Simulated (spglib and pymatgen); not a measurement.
Space group P2₁/c (No. 14); a = 5.8041 Å, b = 6.1331 Å, c = 5.8142 Å, α = γ = 90.00°, β = 102.32°

```
atom  site  symmetry       x       y       z
----  ----  --------  ------  ------  ------
Li      4e         1  0.3356  0.3582  0.3097
Pr      4e         1  0.7987  0.4301  0.1986
O       4e         1  0.0917  0.2389  0.0165
O       4e         1  0.5732  0.1310  0.2964
```

### Question
Describe the stacking of atomic layers parallel to (001) and the surface mesh of an ideal cut.

### Answer
Surface mesh 5.804 Å × 6.133 Å, angle 90.0°, area 35.60 Å². The stacking repeats (up to a lateral shift) every 5.680 Å. Layers (atoms within 0.1 Å grouped), per mesh:

```json
[
 {"layer": "1", "height (Å)": "0.00", "atoms": "O", "formal charge": "-2", "gap to next (Å)": "0.19"},
 {"layer": "2", "height (Å)": "0.19", "atoms": "O", "formal charge": "-2", "gap to next (Å)": "1.03"},
 {"layer": "3", "height (Å)": "1.22", "atoms": "Li Pr O", "formal charge": "+2", "gap to next (Å)": "0.60"},
 {"layer": "4", "height (Å)": "1.81", "atoms": "O Pr Li", "formal charge": "+2", "gap to next (Å)": "1.03"},
 {"layer": "5", "height (Å)": "2.84", "atoms": "O", "formal charge": "-2", "gap to next (Å)": "0.19"},
 {"layer": "6", "height (Å)": "3.03", "atoms": "O", "formal charge": "-2", "gap to next (Å)": "1.03"},
 {"layer": "7", "height (Å)": "4.06", "atoms": "Li Pr O", "formal charge": "+2", "gap to next (Å)": "0.60"},
 {"layer": "8", "height (Å)": "4.65", "atoms": "O Pr Li", "formal charge": "+2", "gap to next (Å)": "1.03"}
]
```

With formal charges Li +1, Pr +3, O -2: the layers are charged, but a repeat unit that starts at layer 2 has no dipole, Tasker type II (non-polar for that cut).

The structure is the DFT-relaxed one (GGA, GGA+U or r2SCAN) of Materials Project entry mp-10620. Worked out with spglib and pymatgen to 0.01 Å.
